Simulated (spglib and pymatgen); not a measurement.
## LuFeO3: a form to analyse

```cif
data_Fe4Lu4O12
_chemical_formula_sum 'Lu4 Fe4 O12'
_space_group_name_H-M_alt 'Pnma'
_space_group_IT_number 62
_space_group_name_Hall '-P 2ac 2n'
_cell_length_a 5.58144
_cell_length_b 7.66585
_cell_length_c 5.24099
_cell_angle_alpha 90.000
_cell_angle_beta 90.000
_cell_angle_gamma 90.000
loop_
_space_group_symop_operation_xyz
  'x, y, z'
  '-x, -y, -z'
  '-x+1/2, -y, z+1/2'
  'x+1/2, y, -z+1/2'
  'x+1/2, -y+1/2, -z+1/2'
  '-x+1/2, y+1/2, z+1/2'
  '-x, y+1/2, -z'
  'x, -y+1/2, z'
loop_
_atom_site_label
_atom_site_type_symbol
_atom_site_symmetry_multiplicity
_atom_site_Wyckoff_symbol
_atom_site_fract_x
_atom_site_fract_y
_atom_site_fract_z
_atom_site_occupancy
Lu1 Lu 4 c 0.07163 0.25000 0.97789 1
Fe1 Fe 4 b 0.00000 0.00000 0.50000 1
O1 O 8 d 0.19152 0.56594 0.18802 1
O2 O 4 c 0.44749 0.25000 0.12961 1
```

Question: Which lines does a powder of this crystal give with Cu Kα radiation (λ = 1.54184 Å)?

Answer: Simulated powder pattern, Cu Kα, λ = 1.54184 Å (kinematic, ideal powder, no thermal factors, no anomalous dispersion; the 30 strongest lines at most, above 1 %, up to 2θ = 90°):

```
2θ (°)  I/Imax (%)    hkl
------  ----------  -----
23.21           17  (020)
23.28           23  (101)
26.06           25  (111)
32.07           16  (200)
33.11          100  (121)
34.19           16  (210)
34.22           23  (002)
39.78          5.7  (112)
39.96          4.7  (220)
41.76           10  (022)
42.56           10  (131)
47.44           14  (040)
47.60           14  (202)
48.29          9.5  (230)
49.15           16  (212)
53.49          5.5  (141)
53.62           21  (311)
57.83          4.6  (321)
58.42          7.8  (240)
59.78           12  (042)
60.51          6.7  (232)
60.56           21  (123)
64.45           11  (331)
68.33          4.5  (410)
69.47          7.4  (242)
75.71          5.0  (313)
78.69          5.4  (412)
79.02          8.8  (161)
83.82          5.9  (351)
88.03          5.4  (432)
```

Structure: Materials Project mp-22588, relaxed with DFT. Analysis: spglib and pymatgen, 0.01 Å.
